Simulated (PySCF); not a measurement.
Gas-phase reaction: 2 SiH2F + SiF4 ⇌ 2 SiF3 + SiH4

Energies from PySCF, thermal terms from the rigid-rotor harmonic-oscillator model, ideal gas at 1 bar. † marks an energy on the PBE0/def2-TZVP geometry and frequencies. MP2 and CCSD(T) freeze the core. Open shells (unrestricted): SiH2F (multiplicity 2), SiF3 (multiplicity 2); the rest are closed-shell singlets. B3LYP is the form with VWN-RPA correlation. SiH2F: computed as isolated molecules; such fragments, hydroxides, amides, oligomers or adducts are transient or little studied in the gas. MP2 isn't extrapolated to the basis-set limit. CCSD(T) isn't extrapolated to the basis-set limit.

| level | ΔH°(298 K), kJ |
|---|---|
| B3LYP/def2-TZVP† | (withheld) |
| CCSD(T)/def2-TZVPP† | (withheld) |
| HF/def2-TZVP† | 18 |
| MP2/def2-TZVPP† | 7 |
| r2SCAN/def2-TZVP† | 4 |

Problem. Fill in the missing entries.

Solution. 
- B3LYP/def2-TZVP†, ΔH°(298 K), kJ: 7
- CCSD(T)/def2-TZVPP†, ΔH°(298 K), kJ: 13
